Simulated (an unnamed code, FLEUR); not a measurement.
An unnamed-code input for a self-consistent single point of CoSi2 (Fm-3m, 3 atoms in the cell) (DFT, PBE, plane waves, PAW files):

Input for the unnamed code:
```yaml
# CoSi2
crystal:
  lattice:
    - [0.00000000, 2.64858900, 2.64858900]
    - [2.64858900, 0.00000000, 2.64858900]
    - [2.64858900, 2.64858900, 0.00000000]
  atoms:
    - { symbol: Co, position: [0.00000000, 0.00000000, 0.00000000] }
    - { symbol: Si, position: [0.75000000, 0.75000000, 0.75000000] }
    - { symbol: Si, position: [0.25000000, 0.25000000, 0.25000000] }
basis:
  ecutwfc: 420.0
kpoints:
  mp_grid:
    grid: [9, 9, 9]
hamiltonian:
  xc: pbe
  pseudopotentials:
    paw: { folder: ./paw }
    kind: paw
scf:
  occupations:
    method: fermi_dirac
    width: 0.136
output:
  forces: true
  eigenvalues: true
  stress: true
```

Problem. Write the same calculation as an input for FLEUR.

Solution. One input that does it (others would too):

Input of the input generator:

```
CoSi2 crystal
&input film=f /
-0.0000000000 5.0051078267 5.0051078267
5.0051078267 -0.0000000000 5.0051078267
5.0051078267 5.0051078267 -0.0000000000
1.0
1.0 1.0 1.0

3
27 0.0000000000 0.0000000000 0.0000000000
14 0.7500000000 0.7500000000 0.7500000000
14 0.2500000000 0.2500000000 0.2500000000

&comp jspins=1 /
&kpt div1=9 div2=9 div3=9 /
&end /
```

```xml
<?xml version="1.0" encoding="UTF-8" standalone="no"?>
<fleurInput fleurInputVersion="0.39">
   <comment>
      CoSi2 crystal                                                                                       
   </comment>
   <calculationSetup>
      <cutoffs Kmax="4.0" Gmax="12.0" GmaxXC="12.0" numbands="0"/>
      <scfLoop itmax="80" minDistance="0.00001" maxIterBroyd="40" imix="Anderson" alpha="0.05" precondParam="0.0" spinf="2.0"/>
      <coreElectrons ctail="T" frcor="F" kcrel="0" coretail_lmax="0"/>
      <xcFunctional name="pbe" relativisticCorrections="F"/>
      <magnetism jspins="1"/>
      <soc l_soc="F" theta="0.0" phi="0.0" spav="F"/>
      <expertModes spex="0" secvar="F"/>
      <geometryOptimization l_f="T" forcealpha="1.0" forcemix="BFGS" epsdisp="0.00001" epsforce="0.00001"/>
      <ldaU l_linMix="F" mixParam="0.05" spinf="1.0"/>
   </calculationSetup>
   <cell>
      <bzIntegration valenceElectrons="23.0" mode="hist" fermiSmearingEnergy="0.00499791">
         <kPointListSelection listName="default-1"/>
         <!-- k-points included here -->
         <xi:include xmlns:xi="http://www.w3.org/2001/XInclude" href="kpts.xml"> </xi:include>
      </bzIntegration>
      <!-- symmetry operations included here -->
      <xi:include xmlns:xi="http://www.w3.org/2001/XInclude" href="sym.xml"> </xi:include>
      <bulkLattice scale="1.0">
         <bravaisMatrix>
            <row-1>    0.0000000000000000     5.0051078266999998     5.0051078266999998</row-1>
            <row-2>    5.0051078266999998     0.0000000000000000     5.0051078266999998</row-2>
            <row-3>    5.0051078266999998     5.0051078266999998     0.0000000000000000</row-3>
         </bravaisMatrix>
      </bulkLattice>
   </cell>
   <atomSpecies>
      <species name="Cobalt (Co)" element="Co" atomicNumber="27">
         <mtSphere radius="2.50" gridPoints="863" logIncrement="0.014"/>
         <atomicCutoffs lmax="10" lnonsphr="8"/>
         <electronConfig flipSpins="F">
            <coreConfig>(1s1/2) (2s1/2) (2p1/2) (2p3/2) (3s1/2)</coreConfig>
            <valenceConfig>(3p1/2) (3p3/2) (4s1/2) (3d3/2) (3d5/2)</valenceConfig>
            <stateOccupation state="(3d3/2)" spinUp="1.4" spinDown="1.4"/>
            <stateOccupation state="(3d5/2)" spinUp="2.1" spinDown="2.1"/>
         </electronConfig>
         <energyParameters s="4" p="4" d="3" f="4"/>
         <lo type="SCLO" l="1" n="3" eDeriv="0"/>
      </species>
      <species name="Silicon (Si)" element="Si" atomicNumber="14">
         <mtSphere radius="1.63" gridPoints="563" logIncrement="0.02"/>
         <atomicCutoffs lmax="6" lnonsphr="4"/>
         <electronConfig flipSpins="F">
            <coreConfig>(1s1/2) (2s1/2) (2p1/2) (2p3/2)</coreConfig>
            <valenceConfig>(3s1/2) (3p1/2) (3p3/2)</valenceConfig>
            <stateOccupation state="(3p1/2)" spinUp="0.3333333333333" spinDown="0.3333333333333"/>
            <stateOccupation state="(3p3/2)" spinUp="0.6666666666667" spinDown="0.6666666666667"/>
         </electronConfig>
         <energyParameters s="3" p="3" d="3" f="4"/>
      </species>
   </atomSpecies>
   <atomGroups>
      <atomGroup species="Cobalt (Co)">
         <relPos label="                   1">.0000000000 .0000000000 .0000000000</relPos>
         <force calculate="T" relaxXYZ="TTT"/>
      </atomGroup>
      <atomGroup species="Silicon (Si)">
         <relPos label="                   2">-1.000/4.000 -1.000/4.000 -1.000/4.000</relPos>
         <relPos label="                   3">1.000/4.000 1.000/4.000 1.000/4.000</relPos>
         <force calculate="T" relaxXYZ="TTT"/>
      </atomGroup>
   </atomGroups>
   <output dos="F" band="F" slice="F">
      <checks vchk="F" cdinf="F"/>
      <bandDOS minEnergy="-.5*Htr" maxEnergy="0.5*Htr" sigma="0.015" storeEVData="T"/>
      <vacuumDOS vacdos="F" integ="F" star="F" nstars="0" locx1="0.0" locy1="0.0" locx2="0.0" locy2="0.0" nstm="0" tworkf="0.0"/>
      <unfoldingBand unfoldBand="F" supercellX="1" supercellY="1" supercellZ="1"/>
      <plotting iplot="0" polar="F">
         <plot TwoD="T" vec1="  1.0  0.0  0.0" vec2="  0.0  1.0  0.0" vec3="  0.0  0.0  1.0" zero="  0.0  0.0  0.0" file="plot"/>
      </plotting>
      <chargeDensitySlicing numkpt="0" minEigenval="0.0" maxEigenval="0.0" nnne="0" pallst="F"/>
      <specialOutput eonly="F"/>
      <magneticCircularDichroism mcd="F" energyLo="-10.0" energyUp="0.0"/>
   </output>
  <!-- We include the file relax.xml here to enable relaxations (see documentation) -->
  <xi:include xmlns:xi="http://www.w3.org/2001/XInclude" href="relax.xml"> <xi:fallback/> </xi:include>
</fleurInput>
```

Basis, cutoffs, solver keys and any potentials are the target program's own. This input uses DFT, PBE, all-electron FLAPW (FLEUR), scalar-relativistic valence.

The starting cell comes from a database of computed structures (which also holds hypothetical and non-ambient phases and stackings), without a prior relaxation at this level. Its lattice was rescaled by a random factor within 2.5 % of one. For this run, on top of that: lattice scaled by 0.98.
